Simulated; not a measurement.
# V2CCl2 MXene monolayer in a perpendicular field, part 2 of 2

Wanted: the out-of-plane response of the V2CCl2 MXene monolayer. A positive field points along +c.

Plane-wave DFT, PBE-D3(BJ), built-in PAW (set soft_1); PAW set soft_1.

So far. Step 2 (Relaxation): The lattice constant a goes from 3.012 to 3.136 Å.

## Step 3: Atoms held, field 0

A sawtooth potential applies the field, turning back in the middle of the vacuum. With the dipole correction the typed value is the field outside the slab. The induced dipole is small, so the SCF threshold is tight.

The cell differs from the one that the last finished run ended in (c 42.376 → 23.276 Å).

File input.yaml:

```yaml
crystal:
  lattice:
    - [3.135695526, 0.0, 0.0]
    - [-1.567847763, 2.715591984, 0.0]
    - [0.0, 0.0, 23.275551632]
  atoms:
    - { symbol: Cl, position: [0.3333333333, 0.6666666667, 0.3866718238] }
    - { symbol: V, position: [0.6666666667, 0.3333333333, 0.4586179969] }
    - { symbol: C, position: [0.0, 0.0, 0.5] }
    - { symbol: V, position: [0.3333333333, 0.6666666667, 0.5413820031] }
    - { symbol: Cl, position: [0.6666666667, 0.3333333333, 0.6133281762] }
kpoints:
  mp_grid: { grid: [18, 18, 1] }
  band_path:
    path: [[0, 0, 0], [0.5, 0, 0], [0.33333333, 0.33333333, 0], [0, 0, 0]]
    npoints: 16
hamiltonian:
  xc: pbe
  dispersion: d3bj
  pseudopotentials: { kind: paw, paw: { folder: soft_1 } }
scf:
  occupations: { method: fermi_dirac, width: 0.02585 }
  convergence: { dr2_threshold: 1.0e-10 }
efield:
  axis: 3
  dipole_correction: true
  ramp_position: 0.97
  ramp_width: 0.06
  amplitude: 0
output:
  dos: { projected: true, e_range: [-6, 5] }
  write_potential: true
  write_density: true
  volumetric_format: npy
  elf: true
```

The run is started by

```sh
$ dft run input.yaml --threads 2 --pin off --max-ram 3072MiB --backend cpu --events-out ev --progress --plain --runs-dir out
```

Numbers of over 12 decimals in the logs are rounded to 6 here.

Log:

```text
[...]
Crystal: 5 atoms, lattice volume = 198.198 Å³
Basis set: ecut = 420 eV, 3821 PW (Γ)
Bands: 27, of which v1, the nominal top of the filled ones, is band 22 counted from 1 (21 counted from 0)
Symmetry: 6 space group operations
k-points: 37 of 324 (time reversal used)
[...]
SCF iter   1: F=—  HF=-8245.395754 eV  |F-HF|=—  |Δ(HF+E_count)|=         —  Δρ=6.55e-2  dr2=2.28e1  ethr=3.10e-3  p=0.000 e·Å  D=8.93e-14 V/Å  ΔV_dip=-0.00 eV  dr2_dipole=4.76e-9  V_vac-E_F(+/−)=7.50/7.50 eV  ⟨swp⟩=11.2  Hψ=6177  notcnv=0
efield: sawtooth ramp at fractional position 0.9700 (set: `efield.ramp_position`, or a place that a band, a saddle search or an elastic batch's reference lends), width 0.0600; the density the first Hamiltonian is built on has a dipole p = 0.000 e·Å; the dipole correction subtracts the counter field D = 8.93e-14 V/Å, which shifts the + side's vacuum level by -0.00 eV against the − side's; the planar-averaged density in the ramp window peaks in size at 4.3e-6 e/Å³
[...]
SCF iter   2: F=—  HF=-8245.479773 eV  |F-HF|=—  |Δ(HF+E_count)|=   8.40e-2  Δρ=9.63e-2  dr2=2.53e1  ethr=3.10e-3  p=-0.000 e·Å  D=-9.42e-5 V/Å  ΔV_dip=0.00 eV  dr2_dipole=7.32e-7  V_vac-E_F(+/−)=2.89/2.88 eV  ⟨swp⟩=4.0  Hψ=3063  notcnv=0
[...]
SCF iter  11: F=-8240.824478 eV  HF=-8240.824478 eV  |F-HF|=1.09e-11  |Δ(HF+E_count)|=   2.07e-9  Δρ=1.24e-7  dr2=2.13e-11  ethr=1.00e-12  p=0.000 e·Å  D=1.24e-9 V/Å  ΔV_dip=-0.00 eV  dr2_dipole=7.92e-18  V_vac-E_F(+/−)=4.54/4.54 eV  ⟨swp⟩=4.1  Hψ=3266  notcnv=0
SCF 1 converged in 11 iterations: F = -8240.824478 eV  dr2 = 2.13e-11
[...]
NSCF: frozen V_eff on 49 k-points
efield: sawtooth ramp at fractional position 0.9700 (kept from the solve that this one continues, or follows in the run), width 0.0600; the density the first Hamiltonian is built on has a dipole p = 0.000 e·Å; the dipole correction subtracts the counter field D = 1.24e-9 V/Å, which shifts the + side's vacuum level by -0.00 eV against the − side's; the planar-averaged density in the ramp window peaks in size at 4.5e-6 e/Å³
WARN: The output density's exchange-correlation potential varies sharply where the density is thin. Do not read a vacuum level from v_tot or v_xc, or from such a field of the output density. On a cell that repeats whose density bears no net charge and no dipole along the vacuum's axis use v_es (v_loc + v_h of the components); under efield.dipole_correction with no amplitude use v_es + v_field, which holds any externa [...]
SCF converged after 11 iterations
Free energy (F): -8240.824478 eV
[...]
Internal energy: -8240.816521 eV  (E = F + TS)
E sigma→0 (E₀):  -8240.820499 eV
Entropy (-TS):   -0.007957 eV (-1.591 meV/atom)
Fermi energy:    1.194546 eV
Dipole field:    D = 0.000000 V/Å  (p = 0.000000 e·Å, saw-weighted, corrected)
Work function:   Φ+ = 4.5384 eV   Φ− = 4.5384 eV
Levels:          The Fermi level and band energies are counted from a zero that moves with the ramp; work functions are not
[...]
--- Band table (eV; the first three rows and the last of 37) ---
  k-point 0: bands = [... 18 lower, -1.0146, -1.0146, -0.2159, -0.2159, 1.0973, 1.9686, 1.9686, 2.1317, ... 1 higher]
  k-point 1: bands = [... 18 lower, -1.2828, -1.1355, -0.1826, -0.1122, 1.1061, 1.9094, 1.9718, 2.1499, ... 1 higher]
  k-point 2: bands = [... 18 lower, -1.8841, -1.3832, -0.2168, 0.0985, 1.1249, 1.7825, 1.9820, 2.2093, ... 1 higher]
  k-point 36: bands = [... 18 lower, -3.4286, -2.1287, 0.5884, 0.8141, 0.8141, 2.2512, 2.2512, 2.4514, ... 1 higher]
```

Wall time 19 s (2 threads of Intel Xeon Platinum 8259CL at 2.50GHz (Skylake/Cascade Lake), shared host); peak memory 0.59 GiB; 38 s of CPU time.

In the SCF lines HF is the Harris–Foulkes energy and dr2 the Hartree energy of the density residual, in eV; the loop may stop once dr2 is under the threshold and the program's other checks hold. Hψ counts applications of the Hamiltonian.

Numbers from this step:

```
energy at zero smearing   : -8240.8205 eV
work function, upper face : 4.538 eV
dipole along the normal   : 5.53e-9 e·Å
```

Running mean over a fixed 2.8 Å (it still follows the layers) of the planar mean; the ramp of the sawtooth is left out. Electron's electrostatic potential energy less the Fermi level against z:

z (Å), electron's electrostatic potential energy less the Fermi level (eV) and a bar from the least value:
```
      3.0        4.5 ##############################
      3.5        4.5 ##############################
      4.0        4.5 ##############################
      4.5        4.5 ##############################
      5.0        4.5 ##############################
      5.5        4.5 ##############################
      6.0        4.5 ##############################
      6.5        4.4 ##############################
      7.0        3.8 #############################
      7.5        1.9 #########################
      8.0       -0.5 #####################
      8.5       -2.3 ##################
      9.0       -4.6 #############
      9.5       -7.4 ########
     10.0       -9.3 #####
     10.5       -9.9 ####
     11.0      -10.7 ##
     11.5      -12.0 
     12.0      -11.5 #
     12.5      -10.2 ###
     13.0       -9.7 ####
     13.5       -8.6 ######
     14.0       -6.1 ###########
     14.5       -3.4 ################
     15.0       -1.5 ###################
     15.5        0.6 #######################
     16.0        2.9 ###########################
     16.5        4.2 #############################
     17.0        4.5 ##############################
     17.5        4.5 ##############################
     18.0        4.5 ##############################
     18.5        4.5 ##############################
     19.0        4.5 ##############################
     19.5        4.5 ##############################
     20.0        4.5 ##############################
```

The density of states has structure finer than the step of the table below, so its rows give means over 0.2 eV, whole bins alone (the curve runs from -6 to 0.62 eV). Peaks (eV: height): -5.28: 9.65, -4.51: 16.8, -4.07: 9.52, -3.60: 9.80, -3.52: 14.8, -0.05: 4.15, 0.56: 11.5.

The density of states by energy, zero at the Fermi level; means over each step:

| energy (eV) | density of states (states/eV a cell) |
| --- | --- |
| -5.8 | 3.38 |
| -5.6 | 3.24 |
| -5.4 | 4.54 |
| -5.2 | 3.35 |
| -5.0 | 1.94 |
| -4.8 | 3.51 |
| -4.6 | 7.15 |
| -4.4 | 6.75 |
| -4.2 | 5.22 |
| -4.0 | 5.52 |
| -3.8 | 2.92 |
| -3.6 | 6.70 |
| -3.4 | 7.29 |
| -3.2 | 1.88 |
| -3.0 | 0.736 |
| -2.8 | 0.522 |
| -2.6 | 0.530 |
| -2.4 | 1.14 |
| -2.2 | 1.06 |
| -2.0 | 1.18 |
| -1.8 | 1.42 |
| -1.6 | 1.96 |
| -1.4 | 2.34 |
| -1.2 | 0.996 |
| -1.0 | 1.46 |
| -0.8 | 2.04 |
| -0.6 | 1.59 |
| -0.4 | 1.66 |
| -0.2 | 1.35 |
| 0.0 | 3.24 |
| 0.2 | 2.69 |
| 0.4 | 2.79 |

Projected DOS per atom over height of the atomic layer and energy from the Fermi level. Layers: Cl V C V Cl from below.

Values in states/eV, 22 rows by 5 columns, each cell a mean:
```
0.22 2.33 0.15 2.33 0.22
0.10 1.19 0.07 1.19 0.10
0.09 1.08 0.05 1.08 0.09
0.08 0.69 0.04 0.69 0.08
0.10 0.82 0.03 0.82 0.10
0.07 0.64 0.03 0.64 0.07
0.11 0.74 0.07 0.74 0.11
0.12 0.76 0.09 0.76 0.12
0.08 0.52 0.06 0.52 0.08
0.10 0.42 0.05 0.42 0.10
0.15 0.21 0.05 0.21 0.15
0.19 0.06 0.06 0.06 0.19
0.50 0.14 0.13 0.14 0.50
1.51 1.20 2.40 1.20 1.51
0.87 0.47 0.77 0.47 0.87
1.51 0.62 1.20 0.62 1.51
1.40 0.78 1.56 0.78 1.40
1.32 1.07 1.60 1.07 1.32
0.79 0.24 0.22 0.24 0.79
1.54 0.29 0.14 0.29 1.54
1.25 0.27 0.23 0.27 1.25
1.28 0.38 0.72 0.38 1.28
```
Columns: height of the atomic layer (Å) from 9 to 14.3 (not evenly spaced); rows upwards: energy from the Fermi level (eV) from -5.96 to 0.61.

Electronic bands along the path, in eV, zero at the Fermi level:

| point | band 19 | band 20 | band 21 | band 22 | band 23 | band 24 | band 25 | band 26 |
| --- | --- | --- | --- | --- | --- | --- | --- | --- |
| Γ | -2.21 | -2.21 | -1.41 | -1.41 | -0.10 | 0.77 | 0.77 | 0.94 |
| halfway | -3.54 | -3.12 | -1.95 | -0.49 | 0.01 | 0.55 | 0.82 | 1.29 |
| M | -3.58 | -3.27 | -2.57 | 0.31 | 0.63 | 0.89 | 0.98 | 1.66 |
| halfway | -4.35 | -3.39 | -1.65 | -0.02 | 0.31 | 0.92 | 1.06 | 1.46 |
| K | -4.62 | -3.32 | -0.61 | -0.38 | -0.38 | 1.06 | 1.06 | 1.26 |
| halfway | -3.82 | -3.53 | -1.48 | -0.96 | 0.42 | 0.68 | 0.72 | 1.38 |
| Γ | -2.21 | -2.21 | -1.41 | -1.41 | -0.10 | 0.77 | 0.77 | 0.94 |

ELF in the ca plane at fractional y = 0.333, with atoms of V and Cl within 0.2 Å of it. It is the smooth field of the valence electrons, not physical close to the nuclei.

Ten even steps from '0' (0.00) to '9' (0.89), each cell a mean:
```
00000000000001345521342343115899986310000000
00000000000000001114776222137977998520000000
00000000000000000016777312138844998520000000
00000000000000012214775222137988998520000000
00000000000002356531232343114899985200000000
00000000000014788862124652211355421000000000
00000000000025899873246752211111000000000000
00000000000014688862124652111466531000000000
```
Columns run along c (16.0 Å, from fractional 0.14 to 0.82 of the cell), rows up along a (3.1 Å). Atoms in or near the plane, at fractional coordinates: V at (0.46, 0.67), Cl at (0.61, 0.67).

Valence density in the ca plane at fractional y = 0.333, with atoms of V and Cl within 0.2 Å of it. It is the smooth field of the valence electrons, not physical close to the nuclei.

Ten steps, logarithmic in the rise over the least value, from '0' (0 e/Å³) to '9' (14 e/Å³), each cell a mean:
```
00000000000000112222454322222344321000000000
00000000000000001125887421123555531000000000
00000000000000001126998421123544541000000000
00000000000000011125886321123455531000000000
00000000000000112222443322222344320000000000
00000000000000123322222333322222100000000000
00000000000000233322122333331111000000000000
00000000000000123322222333222222110000000000
```
Columns run along c (16.0 Å, from fractional 0.14 to 0.82 of the cell), rows up along a (3.1 Å). Atoms in or near the plane, at fractional coordinates: V at (0.46, 0.67), Cl at (0.61, 0.67).

Electrostatic potential energy in the ca plane at fractional y = 0.333, with atoms of V and Cl within 0.2 Å of it. With pseudopotentials it is smooth inside the atoms' cores, unlike the true potential.

Ten even steps from '0' (-40 eV) to '9' (6 eV), each cell a mean:
```
99999999999999999999987423688888864479999999
99999999999999999999985000178998610038999999
99999999999999999999983000068998500017999999
99999999999999999999985100278988610038999999
99999999999999999999887534688888865589999999
99999999999999999998788888887667889999999999
99999999999999999987788988887557899999999999
99999999999999999998888888887777888999999999
```
Columns run along c (16.0 Å, from fractional 0.08 to 0.77 of the cell; values clipped at the 3rd and 97th percentile), rows up along a (3.1 Å). Atoms in or near the plane, at fractional coordinates: V at (0.46, 0.67), Cl at (0.61, 0.67).

The work function of the upper face is 4.54 eV.

## Step 4: Atoms held, field 0.1 V/Å

Edit input.yaml of step 3 so:

```diff
@@ -26,7 +26,6 @@
   dipole_correction: true
-  ramp_position: 0.97
-  ramp_width: 0.06
-  amplitude: 0
+  ramp_position: 0.945
+  ramp_width: 0.11
+  amplitude: 0.1
 output:
-  dos: { projected: true, e_range: [-6, 5] }
   write_potential: true
@@ -34,2 +33 @@
   volumetric_format: npy
-  elf: true
```

Log:

```text
[...]
Crystal: 5 atoms, lattice volume = 198.198 Å³
Basis set: ecut = 420 eV, 3821 PW (Γ)
Bands: 27, of which v1, the nominal top of the filled ones, is band 22 counted from 1 (21 counted from 0)
Symmetry: 6 space group operations
k-points: 37 of 324 (time reversal used)
[...]
k-point 0: bands = [... 18 lower, -1.0146, -1.0146, -0.2162, -0.2162, 1.0970, 1.9684, 1.9684, 2.1314, ... 1 higher]
  k-point 1: bands = [... 18 lower, -1.2829, -1.1356, -0.1828, -0.1125, 1.1059, 1.9091, 1.9715, 2.1496, ... 1 higher]
  k-point 2: bands = [... 18 lower, -1.8841, -1.3832, -0.2171, 0.0983, 1.1246, 1.7822, 1.9817, 2.2090, ... 1 higher]
  k-point 36: bands = [... 18 lower, -3.4284, -2.1290, 0.5881, 0.8123, 0.8154, 2.2506, 2.2513, 2.4511, ... 1 higher]
[key lines of the parts left out:]
SCF converged after 12 iterations
Free energy (F): -8240.826083 eV
Fermi energy:    1.194245 eV
Dipole field:    D = 0.029316 V/Å  (p = 0.032110 e·Å, saw-weighted, corrected)
```

Wall time 20 s (2 threads); peak memory 0.56 GiB.

The dipole is 0.0321 e·Å.

## Step 5: Atoms held, field -0.1 V/Å

Edit input.yaml of step 4 so:

```diff
@@ -28,3 +28,3 @@
   ramp_width: 0.11
-  amplitude: 0.1
+  amplitude: -0.1
 output:
```

Log:

```text
[...]
Crystal: 5 atoms, lattice volume = 198.198 Å³
Basis set: ecut = 420 eV, 3821 PW (Γ)
Bands: 27, of which v1, the nominal top of the filled ones, is band 22 counted from 1 (21 counted from 0)
Symmetry: 6 space group operations
k-points: 37 of 324 (time reversal used)
[...]
k-point 0: bands = [... 18 lower, -1.0146, -1.0146, -0.2162, -0.2162, 1.0970, 1.9684, 1.9684, 2.1314, ... 1 higher]
  k-point 1: bands = [... 18 lower, -1.2829, -1.1356, -0.1828, -0.1125, 1.1059, 1.9091, 1.9715, 2.1496, ... 1 higher]
  k-point 2: bands = [... 18 lower, -1.8841, -1.3832, -0.2171, 0.0983, 1.1246, 1.7822, 1.9817, 2.2090, ... 1 higher]
  k-point 36: bands = [... 18 lower, -3.4284, -2.1290, 0.5881, 0.8123, 0.8154, 2.2506, 2.2513, 2.4511, ... 1 higher]
[key lines of the parts left out:]
SCF converged after 12 iterations
Free energy (F): -8240.826083 eV
Fermi energy:    1.194245 eV
Dipole field:    D = -0.029316 V/Å  (p = -0.032110 e·Å, saw-weighted, corrected)
```

Run time: 21 s. Hardware: 2 threads; peak memory 0.56 GiB.

The dipole is -0.0321 e·Å.

## Step 6: Response, atoms held

This step: plane-wave DFT, PBE-D3(BJ), built-in PAW (set soft_1); response to a field along the normal, atoms held; PAW set soft_1.

The dipoles give the slope, and the difference of two potentials shows where the field is screened.

This step gave:

| Item | Value |
| --- | --- |
| equivalent conductor thickness p/(ε₀AE) | 6.823 Å |
| distance between the outer atoms | 5.276 Å |

Dipole of the cell against applied field:

| applied field (V/Å) | dipole of the cell (e·Å) |
| --- | --- |
| -0.1000 | -0.0321 |
| 0.0000 | 0 |
| 0.1000 | 0.0321 |

Local field over the applied field, running mean. From the potentials at -0.1 and 0.1 V/Å; running mean over 2.5 Å. Table of local field over applied field by z:

| z (Å) | local field over applied field |
| --- | --- |
| 4.5 | 1.000 |
| 5.0 | 0.998 |
| 5.5 | 0.994 |
| 6.0 | 0.982 |
| 6.5 | 0.947 |
| 7.0 | 0.861 |
| 7.5 | 0.714 |
| 8.0 | 0.536 |
| 8.5 | 0.358 |
| 9.0 | 0.217 |
| 9.5 | 0.127 |
| 10.0 | 0.0794 |
| 10.5 | 0.0591 |
| 11.0 | 0.0500 |
| 11.5 | 0.0380 |
| 12.0 | 0.0428 |
| 12.5 | 0.0542 |
| 13.0 | 0.0659 |
| 13.5 | 0.0960 |
| 14.0 | 0.162 |
| 14.5 | 0.274 |
| 15.0 | 0.435 |
| 15.5 | 0.618 |
| 16.0 | 0.787 |
| 16.5 | 0.907 |
| 17.0 | 0.967 |
| 17.5 | 0.989 |
| 18.0 | 0.997 |
| 18.5 | 0.999 |
| 19.0 | 1.000 |

Electrons, planar mean, per unit field. Table of induced electron density by z:

| z (Å) | induced electron density (e/Å³ per V/Å) |
| --- | --- |
| 4.5 | 1.8e-6 |
| 5.0 | 6.4e-6 |
| 5.5 | 2.2e-5 |
| 6.0 | 7.3e-5 |
| 6.5 | 2.4e-4 |
| 7.0 | 7.1e-4 |
| 7.5 | 0.00192 |
| 8.0 | 0.00369 |
| 8.5 | 0.00280 |
| 9.0 | 0.00123 |
| 9.5 | -3.7e-4 |
| 10.0 | -0.00102 |
| 10.5 | 0.00121 |
| 11.0 | 5.7e-4 |
| 11.5 | 2.0e-4 |
| 12.0 | -3.9e-4 |
| 12.5 | -0.00129 |
| 13.0 | -1.1e-4 |
| 13.5 | 0.00125 |
| 14.0 | -5.3e-4 |
| 14.5 | -0.00169 |
| 15.0 | -0.00371 |
| 15.5 | -0.00294 |
| 16.0 | -0.00125 |
| 16.5 | -4.4e-4 |
| 17.0 | -1.4e-4 |
| 17.5 | -4.3e-5 |
| 18.0 | -1.3e-5 |
| 18.5 | -3.6e-6 |
| 19.0 | -1.1e-6 |

By hand: between -0.1 and 0.1 V/Å the dipole changes by 0.06422 e·Å, a slope of 0.3211 e·Å²/V. A perfect conductor of thickness t has p = ε₀AEt, so t = 180.95 × 0.3211 / 8.515 = 6.82 Å (e/ε₀ = 180.95 V·Å, A in Å²).

The induced dipole is that of a conductor 6.82 Å thick.

## Step 7: Outcome

```
gap without field                          : none
work function, upper face                  : 4.54 eV
equivalent conductor thickness, atoms held : 6.82 Å
```

What this shows: The induced dipole equals that of a perfect conductor 6.82 Å thick, while the outer atoms lie 5.28 Å apart. There is no gap over 0.03 eV, with or without the field. The first relaxation ran with spin and lost its moment, and the later runs have none; other magnetic states were not tried. The MXene's terminations sit over the metal atoms of its far layer; the site over carbon or nitrogen, which some compounds prefer, was not run.

[Logs are printed without paths, hosts, clocks, repeated set-up lines and the standing remarks that a program may print on its own settings, such as how far it seeks lower states.]

[Hosts, paths, dates, database ids (printed as entryN), source tags and the programs' standing remarks are cut or masked in the printed files.]

[Maps of the electrostatic potential energy from the program leave out the sawtooth potential of an applied field or a dipole correction, so their vacuum need not be flat; planar profiles and work functions include it.]

[The density of states shown here was stored with 400 of the rows of the run's finer table, so its peaks can read low, often by over a quarter, or be missed, and its means over a window can be off by a tenth or more.]
